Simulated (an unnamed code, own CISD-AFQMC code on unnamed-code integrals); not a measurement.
HClSi, SMILES `[SiH]Cl` (lower singlet) (charge 0, multiplicity 1). This singlet lies 1.49 eV below the relaxed triplet at the level composite: frozen-core CCSD(T) with HF/cc-pVQZ and the correlation energy extrapolated as X^-3 from cc-pVTZ and cc-pVQZ, plus CCSDT(Q) minus CCSD(T) in cc-pVDZ // PBE0-D3(BJ)/def2-TZVP (unnamed code).

Cartesian coordinates (Å):
SMILES: [SiH]Cl
```xyz
3

Si    -0.3035     0.7677     0.0000
Cl     1.4872    -0.2849     0.0000
H     -1.1837    -0.4828     0.0000
```
Charge 0, multiplicity 1.

Frozen-core correlation energies in cc-pVDZ at a geometry from PBE0-D3(BJ)/def2-TZVP, on an HF energy of -749.01094 Ha (<S^2> = 0.00, restricted and unstable towards unrestricted orbitals). Wave-function levels are from the unnamed code, the walk from an own CISD-AFQMC code on the unnamed code integrals (time step 0.005/Ha, trial state from CCSD amplitudes, largest double 0.09).

```csv
level,correlation energy (mHa)
MP2,-215.0
CCSD,-246.5
CCSD(T),-252.5
CCSDTQ,-253.8
```

**Question.** What correlation energy does phaseless AFQMC give, and where does it lie among these levels?

**Answer.** -253.9 ± 0.3 mHa (one standard error). AFQMC minus each level: MP2 -38.9 mHa, CCSD -7.4 mHa, CCSD(T) -1.4 mHa, CCSDTQ -0.1 mHa.
